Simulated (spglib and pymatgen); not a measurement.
# CeCu₅Ag in Pnma

```cif
data_Ag4Ce4Cu20
_chemical_formula_sum 'Ce4 Cu20 Ag4'
_space_group_name_H-M_alt 'Pnma'
_space_group_IT_number 62
_space_group_name_Hall '-P 2ac 2n'
_cell_length_a 8.23893
_cell_length_b 5.04741
_cell_length_c 10.36649
_cell_angle_alpha 90.000
_cell_angle_beta 90.000
_cell_angle_gamma 90.000
loop_
_space_group_symop_operation_xyz
  'x, y, z'
  '-x, -y, -z'
  '-x+1/2, -y, z+1/2'
  'x+1/2, y, -z+1/2'
  'x+1/2, -y+1/2, -z+1/2'
  '-x+1/2, y+1/2, z+1/2'
  '-x, y+1/2, -z'
  'x, -y+1/2, z'
loop_
_atom_site_label
_atom_site_type_symbol
_atom_site_symmetry_multiplicity
_atom_site_Wyckoff_symbol
_atom_site_fract_x
_atom_site_fract_y
_atom_site_fract_z
_atom_site_occupancy
Ce1 Ce 4 c 0.25749 0.25000 0.43572 1
Cu1 Cu 4 c 0.18527 0.75000 0.25208 1
Cu2 Cu 4 c 0.05559 0.25000 0.89491 1
Cu3 Cu 4 c 0.09030 0.75000 0.48384 1
Cu4 Cu 8 d 0.43490 0.00138 0.18752 1
Ag1 Ag 4 c 0.14078 0.25000 0.13925 1
```

Problem. Do the factor-group analysis of the Γ-point phonons.

Solution. Point group mmm, 28 atoms in the primitive cell, 84 modes. Γ = 13Ag + 8B1g + 13B2g + 8B3g + 8Au + 13B1u + 8B2u + 13B3u. Acoustic: B1u + B2u + B3u. IR active: 12B1u + 7B2u + 12B3u. Raman active: 13Ag + 8B1g + 13B2g + 8B3g. Silent: 8Au. (Labels as in phonopy's character tables, standard setting.)

Problem. Can this crystal be polar, piezoelectric or chiral, and how many independent tensor components has it?

Solution. 
| Property | Result |
|---|---|
| Point group | mmm |
| Centre of inversion | yes |
| Chiral (Sohncke) group | no |
| Spontaneous polarisation | forbidden |
| Dielectric tensor | 3 independent; non-zero ε11, ε22, ε33 |
| Piezoelectric tensor | all zero |
| Elastic tensor | 9 independent; non-zero C11, C12, C13, C22, C23, C33, C44, C55, C66 |

(Cartesian frame: a along x, b in the xy plane; Voigt indices.)

The structure is the DFT-relaxed one (GGA, GGA+U or r2SCAN) of Materials Project entry mp-1194241. (spglib and pymatgen; tolerance 0.01 Å.)
